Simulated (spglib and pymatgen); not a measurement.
# Nd2(InSn)3: a form to analyse

Space group Pmmm (No. 47); a = 4.705 Å, b = 4.868 Å, c = 9.229 Å, α = β = γ = 90.00°

| atom | site | symmetry | x | y | z |
|---|---|---|---|---|---|
| Nd | 2q | mm2 | 0.0000 | 0.0000 | 0.2474 |
| In | 2t | mm2 | 0.5000 | 0.5000 | 0.2525 |
| In | 1g | mmm | 0.0000 | 0.5000 | 0.5000 |
| Sn | 1e | mmm | 0.0000 | 0.5000 | 0.0000 |
| Sn | 1d | mmm | 0.5000 | 0.0000 | 0.5000 |
| Sn | 1b | mmm | 0.5000 | 0.0000 | 0.0000 |

Which reflections appear in the electron diffraction pattern down [110]?

one of each Friedel pair, out to 0.91 1/Å (kinematic intensities, thin crystal, no double diffraction; above 0.5 % of the strongest):

```csv
hkl,g (1/Å),d (Å),I (%)
002,0.217,4.614,0.6
1 -1 2,0.367,2.728,100
1 -1 -2,0.367,2.728,100
004,0.433,2.307,77
2 -2 0,0.591,1.692,44
1 -1 6,0.714,1.400,30
1 -1 -6,0.714,1.400,30
2 -2 4,0.733,1.364,28
2 -2 -4,0.733,1.364,28
008,0.867,1.154,19
3 -3 2,0.913,1.095,17
3 -3 -2,0.913,1.095,17
```

The structure is the DFT-relaxed one (GGA, GGA+U or r2SCAN) of Materials Project entry mp-1220560. By spglib and pymatgen, symprec 0.01 Å.
